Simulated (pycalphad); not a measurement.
CALPHAD calculation (pycalphad, COST 507 light-alloy database (1999)), 1 atm. The data set is of 1999 and partly superseded. Amounts are mole fractions of atoms.

**Question.** Give the equilibrium state of Al-4Ta (at.%) at 1325 K.

**Answer.** liquid, fraction 0.855, with 0.43 Ta at.%; AL3M_D022, fraction 0.145, with 25.0 Ta at.%.

**Question.** Give the equilibrium state of Al-4Ta (at.%) at 725 K.

**Answer.** 
```
T = 725.00 K, P = 101325 Pa, N = 1 mol of atoms
G = -31092 J/mol, H = 6327 J/mol, S = 51.61 J/(mol K)  (SER reference)
chemical potentials (J/mol): Al -26160, Ta -149456
phase             fraction      x(Al)      x(Ta)
FCC_A1              0.8405     0.9998   0.000157
AL3M_D022           0.1595     0.7500     0.2500
```

Database names, with the compositions (at.%) that they take in these runs: AL3M_D022: Al 75 Ta 25. FCC_A1 is fcc.
